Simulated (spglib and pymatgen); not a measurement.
Film: Eu(POs)2, I4/mmm (No. 139), a = b = 4.0572 Å, c = 10.8335 Å, α = β = γ = 90.00°.

Substrate: Pt, Fm-3m (No. 225), a = b = c = 3.9432 Å, α = β = γ = 90.00°; face (001).

### Question
How well do low-index faces of Eu(POs)2 match Pt (001)? Give a small common cell within about 3 % in length and 1 % in angle.

### Answer
Several could match; the one computed here: lattice matching after Zur and McGill, cells up to 250 Å², about 3 % in length and 1 % in angle, strain as put on the film; geometry alone, chemistry at the interface ignored.

| film face | film meshes | substrate meshes | area (Å²) | side 1 (Å) | side 2 (Å) | angle (°) | strain 1 (%) | strain 2 (%) |
|---|---|---|---|---|---|---|---|---|
| (001) | 1 | 2 | 15.5 | 3.94 | 3.94 | 90.0 | -2.8 | -2.8 |
| (100) | 2 | 12 | 93.3 | 8.36 | 11.15 | 90.0 | +3.1 | +2.9 |
| (110) | 2 | 8 | 62.2 | 5.58 | 11.15 | 90.0 | -2.8 | +2.9 |
| (101) | 2 | 6 | 46.6 | 3.94 | 11.83 | 90.0 | -2.8 | +2.3 |

Pt: Structure: Materials Project mp-126, relaxed with DFT.

The structure is the DFT-relaxed one (GGA, GGA+U or r2SCAN) of Materials Project entry mp-20802. Worked out with spglib and pymatgen to 0.01 Å.
